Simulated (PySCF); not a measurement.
Gas-phase reaction: InBr + InH2Cl + 2 Cl2 = BrCl + 2 InHCl2

Method: PySCF energies plus ideal-gas RRHO corrections (1 bar). † marks an energy on the PBE0/def2-TZVP geometry and frequencies; other levels use their own. CCSD(T) freezes the core. All species are closed-shell singlets. In: scalar-relativistic def2 core potential, no spin-orbit coupling. Br: all electrons, no relativistic terms. InH2Cl, InHCl2: computed as isolated molecules; such fragments, hydroxides, amides, oligomers or adducts are transient or little studied in the gas. CCSD(T) isn't extrapolated to the basis-set limit.

ωB97M-V/def2-TZVP† gives ΔH°(298 K) = -344 kJ.

### Question
What do PBE0/def2-SVP†, PBE0/def2-TZVP, CCSD(T)/def2-TZVPP† give?

### Answer
PBE0/def2-SVP†: -358 kJ; PBE0/def2-TZVP: -332 kJ; CCSD(T)/def2-TZVPP†: -345 kJ. For scale, ΔH°(298 K) is -344 kJ at this level, -356 kJ at ωB97X-V/def2-TZVP†, and runs from -396 to -235 kJ over the 18 levels computed.
